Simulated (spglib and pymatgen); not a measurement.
## Cs5Tl11Cd2: a form to analyse

Input:

```yaml
crystal:
  lattice:
    - [5.67275, 0.00000, 0.00000]
    - [0.00000, 9.21732, 6.74256]
    - [0.00000, -9.21732, 6.74256]
  atoms:
    - { symbol: Cs, position: [0.00000, 0.39220, 0.77380] }
    - { symbol: Cs, position: [0.00000, 0.77380, 0.39220] }
    - { symbol: Cs, position: [0.50000, 0.10410, 0.48690] }
    - { symbol: Cs, position: [0.50000, 0.48690, 0.10410] }
    - { symbol: Cs, position: [0.00000, 0.36750, 0.36750] }
    - { symbol: Tl, position: [0.50000, 0.66060, 0.85960] }
    - { symbol: Tl, position: [0.50000, 0.85960, 0.66060] }
    - { symbol: Tl, position: [0.50000, 0.15840, 0.85120] }
    - { symbol: Tl, position: [0.50000, 0.85120, 0.15840] }
    - { symbol: Tl, position: [0.00000, 0.71970, 0.71970] }
    - { symbol: Tl, position: [0.00000, 0.02330, 0.71390] }
    - { symbol: Tl, position: [0.00000, 0.71390, 0.02330] }
    - { symbol: Tl, position: [0.50000, 0.57150, 0.57150] }
    - { symbol: Tl, position: [0.00000, 0.01380, 0.20640] }
    - { symbol: Tl, position: [0.00000, 0.20640, 0.01380] }
    - { symbol: Tl, position: [0.50000, 0.15850, 0.15850] }
    - { symbol: Cd, position: [0.74950, 0.93790, 0.93790] }
    - { symbol: Cd, position: [0.25050, 0.93790, 0.93790] }
```

### Question
Determine the space group and list the independent atoms.

### Answer
Orthorhombic, point group mm2, Pearson symbol oS36; the primitive cell holds 18 atoms. Sites, in one of the equivalent choices of origin:

Space group Amm2 (No. 38); a = 5.673 Å, b = 18.435 Å, c = 13.485 Å, α = β = γ = 90.00°

```json
[
 {"atom": "Cs", "site": "4d", "symmetry": "m..", "x": "0.0000", "y": "0.3092", "z": "0.0830"},
 {"atom": "Cs", "site": "4e", "symmetry": "m..", "x": "0.5000", "y": "0.1914", "z": "0.2955"},
 {"atom": "Cs", "site": "2a", "symmetry": "mm2", "x": "0.0000", "y": "0.0000", "z": "0.3675"},
 {"atom": "Tl", "site": "4e", "symmetry": "m..", "x": "0.5000", "y": "0.4005", "z": "0.2601"},
 {"atom": "Tl", "site": "4e", "symmetry": "m..", "x": "0.5000", "y": "0.1536", "z": "0.0048"},
 {"atom": "Tl", "site": "2a", "symmetry": "mm2", "x": "0.0000", "y": "0.0000", "z": "0.7197"},
 {"atom": "Tl", "site": "4d", "symmetry": "m..", "x": "0.0000", "y": "0.3453", "z": "0.3686"},
 {"atom": "Tl", "site": "2b", "symmetry": "mm2", "x": "0.5000", "y": "0.5000", "z": "0.0715"},
 {"atom": "Tl", "site": "4d", "symmetry": "m..", "x": "0.0000", "y": "0.0963", "z": "0.1101"},
 {"atom": "Tl", "site": "2b", "symmetry": "mm2", "x": "0.5000", "y": "0.5000", "z": "0.6585"},
 {"atom": "Cd", "site": "4c", "symmetry": ".m.", "x": "0.2505", "y": "0.0000", "z": "0.9379"}
]
```

Coordinates from mp-966740 of the Materials Project (computed, not measured). Worked out with spglib and pymatgen to 0.01 Å.
